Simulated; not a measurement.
Substrate model: cubic HfO2(111), 2x2 cell, 3 O-Hf-O trilayers, lowest trilayer fixed; cell 7.2 x 7.2 Å at 60°; about 8 Å thick over the host's atoms, 12 atoms held. All values below come from PBE-D3(BJ) (plane waves to 420 eV, PAW). Sampling: 2x2x1 k points. The slab states are spin-polarised. No spin-orbit coupling. A thicker slab, a larger cell or a denser mesh can move such energies by a tenth of an eV or more. Barriers come from a climbing-image nudged elastic band between relaxed ends, or a saddle search from its top (force threshold 0.05 eV/Å), without zero-point or thermal terms. A partial Hessian shows a single imaginary mode at the top, within the atoms moved. The ends were relaxed from one prepared geometry each.

Elementary step: Br adatom hops from its lowest site to the site near off-top between HfO.

Start:

```
atom    x (Å)   y (Å)   z (Å)
------  -----  ------  ------
O(0)    9.017   1.104   8.396
O(1)    4.760   1.291   8.837
O(2)    7.022  -2.197   8.513
Hf(4)   7.245  -0.100   7.805
Hf(5)   3.543  -0.029   7.724
Hf(7)   5.281   3.044   7.703
O(8)    3.685   2.063   6.807
O(9)    6.869   1.849   7.126
O(10)   8.862  -1.111   7.128
O(11)   5.445  -0.755   6.973
O(12)   7.314   0.024   5.417
Br(a0)  6.470   0.456  10.348
```

End:

```
atom    x (Å)   y (Å)   z (Å)
------  -----  ------  ------
O(0)    9.207   1.176   8.538
O(1)    5.161   1.031   8.604
O(2)    7.059  -2.257   8.608
Hf(4)   7.100  -0.036   7.886
Hf(5)   3.616  -0.032   7.746
Hf(7)   5.287   3.058   7.712
O(8)    3.632   2.105   6.825
O(9)    7.073   1.898   7.135
O(10)   8.760  -1.032   7.131
O(11)   5.522  -0.954   6.948
O(12)   7.249   0.050   5.333
Br(a0)  7.873   0.403  10.457
```

Give the geometry at the top of the path.


```
atom    x (Å)  y (Å)  z (Å)
------  -----  -----  -----
O(0)     9.12   1.12   8.46
O(1)     5.04   1.07   8.67
O(2)     7.02  -2.22   8.62
Hf(4)    7.15  -0.06   7.88
Hf(5)    3.58  -0.05   7.75
Hf(7)    5.29   3.04   7.71
O(8)     3.65   2.12   6.82
O(9)     6.97   1.88   7.12
O(10)    8.77  -1.08   7.14
O(11)    5.50  -0.90   6.95
O(12)    7.28   0.04   5.35
Br(a0)   7.32   0.64  10.47
```
It lies 0.36 eV over the start.

The cubic phase is not the stable one at low temperature (that is monoclinic); the slab is cut from it, its cell and bottom layer are held, and the free layers may rumple. The cell's magnetic moment is 1.0 μB at the start and 1.0 μB at the end.
